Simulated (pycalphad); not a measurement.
Computed with pycalphad from the COST 507 light-alloy database (1999), at 1 atm. The data set is of 1999 and partly superseded. Kinetics are ignored, which matters at the lower temperatures.

**Question.** How does the equilibrium phase assembly of Zn-6.124Al (wt.%) change on cooling from 577 °C to 27 °C?

**Answer.** 
```csv
T (°C),phases above,phases below
392.3,LIQUID,FCC_A1 + LIQUID
380.9,FCC_A1 + LIQUID,FCC_A1 + HCP_ZN
```
Changes were sought between steps of 10 K, so a narrower field can be missed.

FCC_A1 is fcc; HCP_ZN is hcp (Zn).
